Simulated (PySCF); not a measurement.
Gas-phase reaction: Si2H6 + 2 Cl → 2 SiH3Cl

Method: PySCF energies plus ideal-gas RRHO corrections (1 bar). † marks an energy on the PBE0/def2-TZVP geometry and frequencies; other levels use their own. 6-31G* has spherical d functions here. Open shells (unrestricted): Cl (multiplicity 2); the rest are closed-shell singlets. Spin-orbit splitting is ignored; it lowers the true energy and changes the entropy of Cl.

LDA/def2-TZVP† gives ΔH°(298 K) = -665 kJ.

What do HF/6-31G*, PBE0/def2-TZVP, HF/def2-TZVP† give?

HF/6-31G*: -429 kJ; PBE0/def2-TZVP: -585 kJ; HF/def2-TZVP†: -461 kJ. For scale, ΔH°(298 K) is -665 kJ at this level, -606 kJ at ωB97M-V/def2-TZVP†, and runs from -665 to -429 kJ over the 19 levels computed.
